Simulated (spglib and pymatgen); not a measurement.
```yaml
crystal:
  lattice:
    - [-2.16310, 2.16310, 9.55334]
    - [2.16310, -2.16310, 9.55334]
    - [2.16310, 2.16310, -9.55334]
  atoms:
    - { symbol: Zr, position: [0.88102, 0.88102, 0.00000] }
    - { symbol: Zr, position: [0.11898, 0.11898, 0.00000] }
    - { symbol: In, position: [0.00000, 0.50000, 0.50000] }
    - { symbol: In, position: [0.50000, 0.00000, 0.50000] }
    - { symbol: In, position: [0.75000, 0.25000, 0.50000] }
    - { symbol: In, position: [0.25000, 0.75000, 0.50000] }
    - { symbol: In, position: [0.62387, 0.62387, 0.00000] }
    - { symbol: In, position: [0.37613, 0.37613, 0.00000] }
```

Task: Compute the reciprocal basis b1, b2, b3 (a_i·b_j = 2π δ_ij).

Result: rows in 1/Å:
```
0.0000  1.4524  0.3288
1.4524  0.0000  0.3288
1.4524  1.4524  0.0000
```

Zone volume 1.387 Å⁻³.

Task: Reduce the Γ-centred 14×14×14 Monkhorst–Pack mesh by symmetry and time reversal: how many points are left?

Result: 244 of 2744.

Task: Give a standard band path and its points in this reciprocal basis.

Result: Several could match; the one computed here: the path of Hinuma et al. (seekpath, lattice type tI2): Γ–X, X–P, P–N, N–Γ, Γ–M, M–S, S_0–Γ, X–R, G–M.

```
point       k1      k2       k3
-----  -------  ------  -------
Γ       0.0000  0.0000   0.0000
X       0.0000  0.0000   0.5000
P       0.2500  0.2500   0.2500
N       0.0000  0.5000   0.0000
M       0.5000  0.5000  -0.5000
S       0.2628  0.7372  -0.2628
S_0    -0.2628  0.2628   0.2628
R      -0.0256  0.0256   0.5000
G       0.5000  0.5000  -0.0256
```

Structure: Materials Project mp-1078602, relaxed with DFT. Analysis: spglib and pymatgen, 0.01 Å.
